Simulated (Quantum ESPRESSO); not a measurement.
Rb$_{3}$YF$_{6}$, space group I4/mmm (No. 139):

```
CELL_PARAMETERS angstrom
     -3.58712     3.58712     4.82310
      3.58712    -3.58712     4.82310
      3.58712     3.58712    -4.82310
ATOMIC_POSITIONS crystal
  Rb 0.25000 0.75000 0.50000
  Rb 0.75000 0.25000 0.50000
  Rb 0.50000 0.50000 0.00000
  Y  0.00000 0.00000 0.00000
  F  0.00000 0.69613 0.69613
  F  0.00000 0.30387 0.30387
  F  0.69613 0.00000 0.69613
  F  0.30387 0.00000 0.30387
  F  0.23038 0.23038 0.00000
  F  0.76962 0.76962 0.00000
```
Geometry: a computed entry of the Materials Project; it was not checked against measured cells. It is Rb3YF6 in I4/mmm; whether this form has been observed was not checked. Stability against distortions was not tested. Forces on the atoms reach 0.18 eV/Å at this level. The run has no spin polarisation.

```json
[
 {"site": "Rb1", "Wyckoff letter": "d", "site symmetry": "-4m2"},
 {"site": "Rb2", "Wyckoff letter": "b", "site symmetry": "4/mmm"},
 {"site": "Y", "Wyckoff letter": "a", "site symmetry": "4/mmm"},
 {"site": "F1", "Wyckoff letter": "i", "site symmetry": "m2m"},
 {"site": "F2", "Wyckoff letter": "e", "site symmetry": "4mm"}
]
```

Cores are frozen. Against all-electron runs on small test molecules, this scheme's |Vzz| missed by −6 to +4 % (−29 % in KF) on F. Rb, Y had no test against all-electron runs.

Problem. Where does symmetry force the field gradient to vanish or to be axial, and what does a PBE PAW density (pw.x of a modified build of Quantum ESPRESSO, JTH datasets) with the all-electron reconstruction of Petrilli and co-workers give?

Solution. 
```json
[
 {"site": "Rb1", "by symmetry": "axial, η = 0 (an axis of order 3 or more)", "Vzz (a.u.)": "-1.099", "η_Q": "0.00"},
 {"site": "Rb2", "by symmetry": "axial, η = 0 (an axis of order 3 or more)", "Vzz (a.u.)": "-1.280", "η_Q": "0.00"},
 {"site": "Y", "by symmetry": "axial, η = 0 (an axis of order 3 or more)", "Vzz (a.u.)": "0.378", "η_Q": "0.00"},
 {"site": "F1", "by symmetry": "η is free", "Vzz (a.u.)": "-0.037", "η_Q": "0.13"},
 {"site": "F2", "by symmetry": "axial, η = 0 (an axis of order 3 or more)", "Vzz (a.u.)": "0.058", "η_Q": "0.00"}
]
```
